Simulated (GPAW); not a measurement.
Worked example: self-consistent single point of NaCl (I4mm, 2 atoms in the cell) in GPAW.

Method of the run: PBE, GPAW PAW datasets PBE (gpaw-data 1.0.1) (plane waves; GPAW 25.7.0).

The change in words: 1 x 1 x 1 supercell, one Cl atom moved by 0.02 angstrom along z. Reference geometry:
```
NaCl
1.0
    0.00000     2.82846     2.82846
    2.82846     0.00000     2.82846
    2.82846     2.82846     0.00000
Na Cl
1 1
Cartesian
  0.00000   0.00000   0.00000
  2.82846   2.82846   2.82846
```

Reference input (self-consistent single point, DFT PBE, plane waves, GPAW PAW datasets PBE (gpaw-data 1.0.1)): mode = pw; ecut = 800 eV; xc = PBE; kpts = 5 5 5; mesh shift (steps) = 0 0 0; occupations.name = fermi-dirac; occupations.width = 0.01 eV; nbands = -8; convergence.density = 1e-05 e/electron; convergence.bands = -6; symmetry.symmorphic = false; symmetry.tolerance = 0.0005. This run's input differs from it in these lines:

```diff
@@ -9,3 +9,3 @@
               scaled_positions=[[0.000000, 0.000000, 0.000000],
-                                [0.500000, 0.500000, 0.500000]],
+                                [0.503535, 0.503535, 0.496465]],
               pbc=True)
```

Output (repeated stretches shortened):

```
     iter     time        total  log10-change:
                         energy   eigst   dens
iter:   1 --:--:--    -6.837572   +0.64
iter:   2 --:--:--    -6.821702   -0.16  -1.32
iter:   3 --:--:--    -6.761718   -1.42  -1.35
iter:   4 --:--:--    -6.770547   -2.50  -1.61
iter:   5 --:--:--    -6.775425   -2.91  -1.81
iter:   6 --:--:--    -6.775373c  -4.29  -2.98
iter:   7 --:--:--    -6.775314c  -5.18  -2.99
iter:   8 --:--:--    -6.775476c  -4.40  -2.76
iter:   9 --:--:--    -6.775470c  -5.86  -3.82
iter:  10 --:--:--    -6.775468c  -6.11  -3.80
iter:  11 --:--:--    -6.775468c  -7.58c -4.30
iter:  12 --:--:--    -6.775468c  -8.97c -4.69
iter:  13 --:--:--    -6.775468c  -9.70c -4.74
iter:  14 --:--:--    -6.775468c  -8.30c -4.76
iter:  15 --:--:--    -6.775468c  -9.53c -5.12c
Converged after 15 iterations.

Dipole moment: (-0.000000, -0.000000, 0.003453) |e|*Ang

Energy contributions relative to reference atoms: (reference = -16973.559893)

Kinetic:         +8.103394
Potential:       -8.145570
External:        +0.000000
XC:              -6.772313
Entropy (-ST):   -0.000000
Local:           +0.039021
SIC:             +0.000000
--------------------------
Free energy:     -6.775468
Extrapolated:    -6.775468

Showing only first 2 kpts
 Kpt  Band  Eigenvalues  Occupancy
  0     5     -0.57846    2.00000
  0     6     -0.57846    2.00000
  0     7      4.49951    0.00000
  0     8     10.45327    0.00000

  1     5     -0.79761    2.00000
  1     6     -0.79752    2.00000
  1     7      5.93094    0.00000
  1     8      8.94355    0.00000

Fermi level: 1.38990

Gap: 5.078 eV
Transition (v -> c):
  (s=0, k=0, n=6, [0.00, 0.00, 0.00]) -> (s=0, k=0, n=7, [0.00, 0.00, 0.00])
No difference between direct/indirect transitions
Energy (eV): -6.775468

Forces in eV/Ang:
  0 Na    0.00000    0.00000    0.02522
  1 Cl    0.00000    0.00000   -0.02494

Stress tensor:
    -0.003047     0.000000    -0.000000
     0.000000    -0.003047     0.000000
    -0.000000     0.000000    -0.003141
Stress (GPa, Voigt): [-0.4881 -0.4881 -0.5033  0.     -0.      0.    ]
```

The run converged in 15 iterations. GPAW prints stress with tension positive. Against the reference run the free energy stays essentially unchanged (within 1 meV/atom), the pressure stays at 0.49 GPa, the largest force goes from 0.000 to 0.025 eV/Å and the gap on the mesh stays at 5.078 eV.

The starting cell has typed, rounded lattice constants, without a prior relaxation at this level. Its lattice was rescaled by up to half a per cent. For this run, on top of that: 1 x 1 x 1 supercell, one Cl atom moved by 0.02 angstrom along z.
